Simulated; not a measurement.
# Cs on Ni(111): change of the work function, part 5 of 5

How does one ordered layer of Cs (fcc site) change the work function of Ni(111), and what dipole does each adsorbate carry?

Plane-wave DFT, PBE, built-in PAW.

So far, work function, upper face (eV): step 2 (the clean slab) 5.07; step 5 (the slab at 0.25 ML, atoms frozen) 1.81; step 6 (the substrate of the 0.25 ML cell alone) 5.08; step 7 (the adsorbate layer of the 0.25 ML cell alone) 2.07; step 9 (the same run with other settings: accuracy = "high" and basis.ecutwfc = "600 eV") 1.81.

### Step 10. Varying the input

System of this step: Ni(111). The cell holds 4 atoms: 4 Ni. Its edges and angles: a = 2.489 Å, b = 2.489 Å, c = 24.097 Å, α = 90.0°, β = 90.0°, γ = 60.0°. Vacuum lies along c.

An input spoilt on purpose, to show how the run answers: it repeats the earlier run at 0 ML with efield.amplitude to 3.0, and scf.max_iter set to 50.

input.yaml

```yaml
crystal:
  lattice:
    - [2.4890158698, 0.0, 0.0]
    - [1.2445079349, 2.1555509736, 0.0]
    - [0.0, 0.0, 24.0968188426]
  atoms:
    - { symbol: Ni, position: [0.0, 0.0, 0.3734932839], spin: 0.7 }
    - { symbol: Ni, position: [0.3333333333, 0.3333333333, 0.4578310946], spin: 0.7 }
    - { symbol: Ni, position: [0.6666666667, 0.6666666667, 0.5421689054], spin: 0.7 }
    - { symbol: Ni, position: [0.0, 0.0, 0.6265067161], spin: 0.7 }
magnetization:
  spin_polarized: true
kpoints:
  mp_grid: { grid: [14, 14, 1] }
hamiltonian:
  xc: pbe
scf:
  occupations: { method: fermi_dirac, width: 0.1 }
  convergence: { dr2_threshold: 1.0e-08 }
  max_iter: 50
efield:
  axis: 3
  dipole_correction: true
  ramp_position: 0.97
  ramp_width: 0.06
  amplitude: 3.0
relax:
  f_tol: 0.02
  max_steps: 60
  constraints: [{ sites: [0, 1] }]
output:
  write_potential: true
  write_density: true
  volumetric_format: npy
```

The run is started by

```sh
$ dft run input.yaml --threads 4 --pin off --max-ram 12288MiB --backend cpu --events-out ev --progress --plain --runs-dir out
```

Numbers of over 12 decimals in the logs are rounded to 6 here.

Log:

```text
[...]
Crystal: 4 atoms, lattice volume = 129.284 Å³
Basis set: ecut = 420 eV, 2439 PW (Γ), exchange–correlation on 36×36×324 points (8 copies of the dense FFT grid, shifted against one another)
Bands: 45, of which v1, the nominal top of the filled ones, is band 36 counted from 1 (35 counted from 0)
Symmetry: 6 space group operations
k-points: 24 of 196 (time reversal used)
[...]
Starting moments: Σ|m| = 2.8 μB on 4 of 4 sites
[...]
SCF iter   1: F=—  HF=-23355.326028 eV  |F-HF|=—  |Δ(HF+E_count)|=         —  Δρ=2.69e-2 (↑1.28e-2 ↓2.69e-2)  dr2=6.79e0  dr2_m=2.46e-1  M=2.943 μB ∫|m|=3.098 μB  β_m=1.00  ethr=3.10e-3  p=0.908 e·Å  D=1.27e0 V/Å  ΔV_dip=-30.61 eV  dr2_dipole=1.04e0  V_vac-E_F(+/−)=26.10/4.36 eV  ⟨swp⟩=17.8  Hψ=15320  notcnv=0  defer=31
[...]
SCF iter  18: F=-23358.942200 eV  HF=-23358.942200 eV  |F-HF|=1.78e-10  |Δ(HF+E_count)|=   8.83e-9  Δρ=1.16e-6 (↑3.88e-7 ↓1.16e-6)  dr2=5.00e-9  dr2_m=2.17e-10  M=2.669 μB ∫|m|=3.069 μB  ethr=4.24e-12  p=0.837 e·Å  D=1.17e0 V/Å  ΔV_dip=-28.24 eV  dr2_dipole=3.30e-10  V_vac-E_F(+/−)=23.91/0.39 eV  ⟨swp⟩=8.8  Hψ=17220  notcnv=0
WARN: efield: at this solve's end the planar-averaged density reaches 1.69e-3 e/Å³ inside the ramp window [0.9285, 0.2311] (bound 1e-5 e/Å³); the window's nearer edge stands 3.43 Å from this solve's nearest atom along the axis. Its free energy, forces, stress, dipole, levels and responses can be off, and this figure does not tell by how much. The cell may have no vacuum along `efield.axis`. A short vacuum, a low `basis.ecutwfc` or `basis.ecutrho_ratio` and negative occupations (`scf.occupations.method`) can put density there. See the manual's quickstart, § The vacuum guard
SCF 1 converged in 18 iterations: F = -23358.942200 eV  dr2 = 5.00e-9
[...]
relax step   1: F+E_penalty+E_count = -23358.94220009 eV  Δ(F+E_penalty+E_count) = +0.000e0 eV  max|allowed force component| = 1.336e-1 eV/Å  Δτ_max = 0.0000 Å  (18 SCF iters, accepted)
[...]
SCF iter  12: F=-23358.942840 eV  HF=-23358.942840 eV  |F-HF|=1.60e-10  |Δ(HF+E_count)|=   2.34e-9  Δρ=9.74e-7 (↑3.59e-7 ↓9.74e-7)  dr2=1.76e-9  dr2_m=1.35e-10  M=2.669 μB ∫|m|=3.070 μB  ethr=2.76e-12  p=0.838 e·Å  D=1.17e0 V/Å  ΔV_dip=-28.25 eV  dr2_dipole=3.71e-12  V_vac-E_F(+/−)=23.90/0.39 eV  ⟨swp⟩=8.8  Hψ=16104  notcnv=0
[...]
SCF 2 converged in 12 iterations: F = -23358.942840 eV  dr2 = 1.76e-9
relax step   2: F+E_penalty+E_count = -23358.94283980 eV  Δ(F+E_penalty+E_count) = -6.397e-4 eV  max|allowed force component| = 8.514e-2 eV/Å  Δτ_max = 0.0071 Å  (12 SCF iters, accepted)
SCF iter   1: F=—  HF=-23358.943259 eV  |F-HF|=—  |Δ(HF+E_count)|=         —  Δρ=5.84e-4 (↑5.20e-4 ↓5.84e-4)  dr2=8.21e-4  dr2_m=1.59e-4  M=2.668 μB ∫|m|=3.070 μB  β_m=1.00  ethr=1.11e-5  p=0.838 e·Å  D=1.17e0 V/Å  ΔV_dip=-28.25 eV  dr2_dipole=2.89e-5  V_vac-E_F(+/−)=23.90/0.39 eV  ⟨swp⟩=4.2  Hψ=5681  notcnv=0  defer=54
[...]
SCF iter  12: F=-23358.943273 eV  HF=-23358.943273 eV  |F-HF|=5.21e-9  |Δ(HF+E_count)|=   7.89e-9  Δρ=1.14e-6 (↑3.94e-7 ↓1.14e-6)  dr2=6.08e-9  dr2_m=2.12e-10  M=2.670 μB ∫|m|=3.071 μB  ethr=1.00e-12  p=0.838 e·Å  D=1.17e0 V/Å  ΔV_dip=-28.27 eV  dr2_dipole=1.49e-9  V_vac-E_F(+/−)=23.88/0.39 eV  ⟨swp⟩=8.5  Hψ=16603  notcnv=0
[...]
SCF 3 converged in 12 iterations: F = -23358.943273 eV  dr2 = 6.08e-9
relax step   3: F+E_penalty+E_count = -23358.94327306 eV  Δ(F+E_penalty+E_count) = -4.333e-4 eV  max|allowed force component| = 9.120e-4 eV/Å  Δτ_max = 0.0121 Å  (12 SCF iters, accepted)
[...]
SCF converged after 12 iterations
Stability not checked: this state was not tested for a lower state beside it, because the mixer in use, unlike msr1, does not test its closes by its own steps (another_mixer; see scf.mixing.algorithm and scf.lower_state_search)
Magnetization: 2.6698 μB (37.3349 up, 34.6651 down)
Absolute magnetization: 3.0745 μB (∫|ρ↑−ρ↓|, with the PAW one-centre terms)
[...]
Per-site moments (μB) at R_I (Å): [(0.677685, 1.026719), (0.698147, 1.026719), (0.717059, 1.023653), (0.743536, 1.023653)]
Free energy (F): -23358.943273 eV
[...]
Internal energy: -23358.708103 eV  (E = F + TS)
E sigma→0 (E₀):  -23358.825688 eV
Entropy (-TS):   -0.235170 eV (-58.793 meV/atom)
Fermi energy:    2.330172 eV
Dipole field:    D = 1.173315 V/Å  (p = 0.838299 e·Å, saw-weighted, corrected)
Work function:   not extracted (applied field tilts the vacuum); planar V_es + V_field profile in the machine report
[...]
Vacuum region:   at the solve's end the planar-averaged density reaches 1.69e-3 e/Å³ inside the ramp window [0.9285, 0.2311] (bound 1e-5 e/Å³), and -1.06e-5 e/Å³ on another of its planes
[...]
--- Forces (eV/Å), atoms counted from 1 ---
  atom   1  Ni    -0.00000000    -0.00000000     0.02665356
  atom   2  Ni    -0.00000000    -0.00000000     0.00162415
  atom   3  Ni     0.00000000     0.00000000     0.00091201
  atom   4  Ni     0.00000000     0.00000000     0.00066584
  max |Σ_I F_I| component: 2.99e-2 eV/Å
--- Band table (eV; the first three rows and the last of 48) ---
  k-point 0 ↑: bands = [... 32 lower, 1.0348, 1.1803, 1.1803, 1.3827, 1.5397, 1.5397, 1.6944, 1.6944, ... 5 higher]
  k-point 1 ↑: bands = [... 32 lower, 0.9896, 0.9983, 1.1908, 1.2488, 1.4000, 1.5382, 1.6972, 2.0937, ... 5 higher]
  k-point 2 ↑: bands = [... 32 lower, 0.8300, 0.9245, 1.0563, 1.1945, 1.5334, 1.5834, 1.7041, 2.7759, ... 5 higher]
  k-point 23 ↓: bands = [... 32 lower, 2.2527, 2.3677, 2.4366, 2.4705, 6.7154, 7.0583, 7.6064, 8.2103, ... 5 higher]
--- Relaxed structure (3 steps of the walk, 3 accepted, 0 SCFs on fresh bases) ---
  F+E_penalty+E_count = -23358.94327306 eV   max|allowed force component| = 9.120e-4 eV/Å
  atoms:
    - { symbol: Ni, position: [0.0, 0.0, 0.373493] }
    - { symbol: Ni, position: [0.333333, 0.333333, 0.4578310946] }
    - { symbol: Ni, position: [0.666667, 0.666667, 0.542965] }
    - { symbol: Ni, position: [0, 0, 0.626925] }
```

It took 40 s on 4 threads of Arm Neoverse V1, shared host; peak memory 0.54 GiB; 2.6 min of CPU time.

| quantity | this run | earlier run | difference |
| --- | --- | --- | --- |
| dipole along the normal (e·Å) | 0.8383 | 3.03e-4 | 0.84 |
| total moment (μB) | 2.670 | 2.648 | 0.022 |

The applied field differs between the two, so the dipoles differ in any case.

Besides the dipole, what moves beyond 0.01 in its unit (for the dipole 0.5 % and 5e-5 e·Å): total moment (+0.0222 μB).

In so strong a field the program warns of density in the ramp of the sawtooth; these numbers are not the system's.

### Step 11. Summary of results

- work function of the clean face: 5.07 eV
- work function at 0.25 ML: 1.81 eV
- dipole per adsorbate at 0.25 ML, positive end outwards: 1.85 D
- step of the potential from the moved charge at 0.25 ML, upper less lower side, atoms held: -3.26 eV

In words: Cs lowers the work function of Ni(111) at the lowest coverage, by 3.27 eV: the adsorbate layer has its positive end outwards. One coverage alone was completed, so no trend follows. The slab has 4 layers, at the tabulated experimental lattice constant, one starting site was run, and quantum-size effects of a slab this thin can reach one or two tenths of an eV. The magnetic order is the one reached from the typed start; other orders were not compared.

[Logs are printed without paths, hosts, clocks, repeated set-up lines and the standing remarks that a program may print on its own settings, such as how far it seeks lower states.]

[Hosts, paths, dates, database ids (printed as entryN), source tags and the programs' standing remarks are cut or masked in the printed files.]

[Maps of the electrostatic potential energy from the program leave out the sawtooth potential of an applied field or a dipole correction, so their vacuum need not be flat; planar profiles and work functions include it.]
